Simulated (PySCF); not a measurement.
Gas-phase reaction: 2 AlCl₃ + 2 C₃H₄ (propyne) → 2 Al(CH₃)Cl₂ + CH₂Cl₂ + 3 C

Computed with PySCF and rigid-rotor harmonic-oscillator thermochemistry at 1 bar. † marks an energy on the PBE0/def2-TZVP geometry and frequencies. CCSD(T) freezes the core. Open shells (unrestricted): C (multiplicity 3); the rest are closed-shell singlets. Spin-orbit splitting is ignored; it lowers the true energy and changes the entropy of C. Al(CH₃)Cl₂: computed as isolated molecules; such fragments, hydroxides, amides, oligomers or adducts are transient or little studied in the gas. CCSD(T) isn't extrapolated to the basis-set limit.

CCSD(T)/def2-SVP† gives ΔH°(298 K) = 1948 kJ.

What do LDA/def2-TZVP†, PBE0/def2-QZVP†, HF/def2-TZVP† give?

LDA/def2-TZVP†: 2276 kJ; PBE0/def2-QZVP†: 2009 kJ; HF/def2-TZVP†: 1489 kJ. For scale, ΔH°(298 K) is 1948 kJ at this level, 1990 kJ at ωB97M-V/def2-TZVP†, and runs from 1453 to 2276 kJ over the 19 levels computed.
